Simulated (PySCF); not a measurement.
Gas-phase reaction: InH + HI ⇌ InI + 2 H

Method: PySCF energies plus ideal-gas RRHO corrections (1 bar). † marks an energy on the PBE0/def2-TZVP geometry and frequencies. CCSD(T) freezes the core. Open shells (unrestricted): H (multiplicity 2); the rest are closed-shell singlets. B3LYP is the form with VWN-RPA correlation. I, In: scalar-relativistic def2 core potential, no spin-orbit coupling. InH: computed as isolated molecules; such fragments, hydroxides, amides, oligomers or adducts are transient or little studied in the gas. CCSD(T) isn't extrapolated to the basis-set limit; its ΔH°(298 K) is 215.5 kJ in def2-SVP and 232.4 kJ in def2-TZVPP. The harmonic model lacks anharmonicity and excited electronic states, which grow with temperature; levels with a mode under 35 cm⁻¹ are left out.

ΔH° and ΔS° at 298 K: B3LYP/def2-TZVP† 233 kJ, 83 J/K; CCSD(T)/def2-TZVPP† 232 kJ, 83 J/K; HF/def2-TZVP† 127 kJ, 83 J/K; M06-2X/def2-TZVP† 203 kJ, 83 J/K; PBE/def2-TZVP† 208 kJ, 83 J/K.

Task: With the heat capacities included, give log10 K (1 bar) at 800, 1000, 1400, 1600, 2500 K from B3LYP/def2-TZVP†, CCSD(T)/def2-TZVPP†, HF/def2-TZVP†, M06-2X/def2-TZVP†, PBE/def2-TZVP†.

Result: 
```json
[
 {"T (K)": "800", "B3LYP/def2-TZVP†": "-10.5", "CCSD(T)/def2-TZVPP†": "-10.5", "HF/def2-TZVP†": "-3.6", "M06-2X/def2-TZVP†": "-8.6", "PBE/def2-TZVP†": "-8.9"},
 {"T (K)": "1000", "B3LYP/def2-TZVP†": "-7.3", "CCSD(T)/def2-TZVPP†": "-7.3", "HF/def2-TZVP†": "-1.8", "M06-2X/def2-TZVP†": "-5.8", "PBE/def2-TZVP†": "-6.1"},
 {"T (K)": "1400", "B3LYP/def2-TZVP†": "-3.7", "CCSD(T)/def2-TZVPP†": "-3.7", "HF/def2-TZVP†": "0.2", "M06-2X/def2-TZVP†": "-2.6", "PBE/def2-TZVP†": "-2.8"},
 {"T (K)": "1600", "B3LYP/def2-TZVP†": "-2.5", "CCSD(T)/def2-TZVPP†": "-2.5", "HF/def2-TZVP†": "0.9", "M06-2X/def2-TZVP†": "-1.5", "PBE/def2-TZVP†": "-1.7"},
 {"T (K)": "2500", "B3LYP/def2-TZVP†": "0.4", "CCSD(T)/def2-TZVPP†": "0.4", "HF/def2-TZVP†": "2.6", "M06-2X/def2-TZVP†": "1.1", "PBE/def2-TZVP†": "1.0"}
]
```
